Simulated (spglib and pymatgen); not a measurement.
## Hg(SbO$_{3}$)$_{2}$ structure problem

Given:

```cif
data_HgO6Sb2
_chemical_formula_sum 'Hg1 Sb2 O6'
_space_group_name_H-M_alt 'P 1'
_space_group_IT_number 1
_cell_length_a 5.29776
_cell_length_b 5.29776
_cell_length_c 4.92415
_cell_angle_alpha 90.000
_cell_angle_beta 90.000
_cell_angle_gamma 120.000
loop_
_space_group_symop_operation_xyz
  'x, y, z'
loop_
_atom_site_label
_atom_site_type_symbol
_atom_site_fract_x
_atom_site_fract_y
_atom_site_fract_z
_atom_site_occupancy
Hg1 Hg 0.00000 0.00000 0.00000 1
Sb1 Sb 0.33333 0.66667 0.50000 1
Sb2 Sb 0.66667 0.33333 0.50000 1
O1 O 0.00000 0.62884 0.72003 1
O2 O 0.00000 0.37116 0.27997 1
O3 O 0.37116 0.37116 0.72003 1
O4 O 0.62884 0.62884 0.27997 1
O5 O 0.62884 0.00000 0.72003 1
O6 O 0.37116 0.00000 0.27997 1
```

Q: Reduce this cell to its standard setting and name the space group.

A: Trigonal, point group -3m, Pearson symbol hP9; the primitive cell holds 9 atoms. Sites, in one of the equivalent choices of origin:

Space group P-31m (No. 162); a = b = 5.2978 Å, c = 4.9242 Å, α = β = 90.00°, γ = 120.00°

```json
[
 {"atom": "Hg", "site": "1a", "symmetry": "-3.m", "x": "0.0000", "y": "0.0000", "z": "0.0000"},
 {"atom": "Sb", "site": "2d", "symmetry": "3.2", "x": "0.3333", "y": "0.6667", "z": "0.5000"},
 {"atom": "O", "site": "6k", "symmetry": "..m", "x": "0.3712", "y": "0.3712", "z": "0.7200"}
]
```

Coordinates from mp-754065 of the Materials Project (computed, not measured). Analysis: spglib and pymatgen, 0.01 Å.
